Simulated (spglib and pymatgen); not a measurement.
ZrFeP: a form to analyse

Space group Pnma (No. 62); a = 6.305 Å, b = 3.747 Å, c = 7.003 Å, α = β = γ = 90.00°

| atom | site | symmetry | x | y | z |
|---|---|---|---|---|---|
| Zr | 4c | .m. | 0.0123 | 0.2500 | 0.6875 |
| Fe | 4c | .m. | 0.1447 | 0.2500 | 0.0628 |
| P | 4c | .m. | 0.2840 | 0.2500 | 0.3905 |

Q: Compute the powder pattern for Ag Kα radiation (λ = 0.560885 Å).

A: Simulated powder pattern, Ag Kα, λ = 0.560885 Å (kinematic, ideal powder, no thermal factors, no anomalous dispersion; the 30 strongest lines at most, above 1 %, up to 2θ = 30°):

```json
[
 {"2θ (°)": "9.74", "d (Å)": "3.304", "I/Imax (%)": "20", "hkl": "(011)"},
 {"2θ (°)": "10.21", "d (Å)": "3.152", "I/Imax (%)": "12", "hkl": "(200)"},
 {"2θ (°)": "13.35", "d (Å)": "2.412", "I/Imax (%)": "17", "hkl": "(210)"},
 {"2θ (°)": "13.59", "d (Å)": "2.371", "I/Imax (%)": "91", "hkl": "(112)"},
 {"2θ (°)": "13.75", "d (Å)": "2.343", "I/Imax (%)": "30", "hkl": "(202)"},
 {"2θ (°)": "14.13", "d (Å)": "2.281", "I/Imax (%)": "100", "hkl": "(211)"},
 {"2θ (°)": "14.72", "d (Å)": "2.189", "I/Imax (%)": "36", "hkl": "(103)"},
 {"2θ (°)": "16.02", "d (Å)": "2.013", "I/Imax (%)": "29", "hkl": "(301)"},
 {"2θ (°)": "16.27", "d (Å)": "1.981", "I/Imax (%)": "39", "hkl": "(013)"},
 {"2θ (°)": "17.06", "d (Å)": "1.890", "I/Imax (%)": "7.2", "hkl": "(113)"},
 {"2θ (°)": "17.22", "d (Å)": "1.874", "I/Imax (%)": "41", "hkl": "(020)"},
 {"2θ (°)": "17.91", "d (Å)": "1.802", "I/Imax (%)": "6.7", "hkl": "(302)"},
 {"2θ (°)": "20.69", "d (Å)": "1.562", "I/Imax (%)": "7.6", "hkl": "(303)"},
 {"2θ (°)": "21.01", "d (Å)": "1.538", "I/Imax (%)": "8.6", "hkl": "(114)"},
 {"2θ (°)": "22.10", "d (Å)": "1.463", "I/Imax (%)": "15", "hkl": "(222)"},
 {"2θ (°)": "22.50", "d (Å)": "1.437", "I/Imax (%)": "10.0", "hkl": "(402)"},
 {"2θ (°)": "22.72", "d (Å)": "1.424", "I/Imax (%)": "20", "hkl": "(123)"},
 {"2θ (°)": "22.74", "d (Å)": "1.423", "I/Imax (%)": "17", "hkl": "(411)"},
 {"2θ (°)": "23.60", "d (Å)": "1.372", "I/Imax (%)": "18", "hkl": "(321)"},
 {"2θ (°)": "23.67", "d (Å)": "1.367", "I/Imax (%)": "11", "hkl": "(105)"},
 {"2θ (°)": "25.59", "d (Å)": "1.266", "I/Imax (%)": "33", "hkl": "(314)"},
 {"2θ (°)": "27.04", "d (Å)": "1.200", "I/Imax (%)": "6.9", "hkl": "(323)"},
 {"2θ (°)": "27.54", "d (Å)": "1.178", "I/Imax (%)": "6.5", "hkl": "(511)"},
 {"2θ (°)": "28.07", "d (Å)": "1.157", "I/Imax (%)": "10", "hkl": "(132)"},
 {"2θ (°)": "28.34", "d (Å)": "1.146", "I/Imax (%)": "13", "hkl": "(231)"},
 {"2θ (°)": "28.47", "d (Å)": "1.140", "I/Imax (%)": "9.2", "hkl": "(422)"},
 {"2θ (°)": "28.71", "d (Å)": "1.131", "I/Imax (%)": "6.8", "hkl": "(512)"},
 {"2θ (°)": "29.42", "d (Å)": "1.105", "I/Imax (%)": "11", "hkl": "(125)"},
 {"2θ (°)": "29.50", "d (Å)": "1.101", "I/Imax (%)": "6.0", "hkl": "(033)"},
 {"2θ (°)": "29.61", "d (Å)": "1.097", "I/Imax (%)": "6.6", "hkl": "(116)"}
]
```

The structure is the DFT-relaxed one (GGA, GGA+U or r2SCAN) of Materials Project entry mp-20892. By spglib and pymatgen, symprec 0.01 Å.
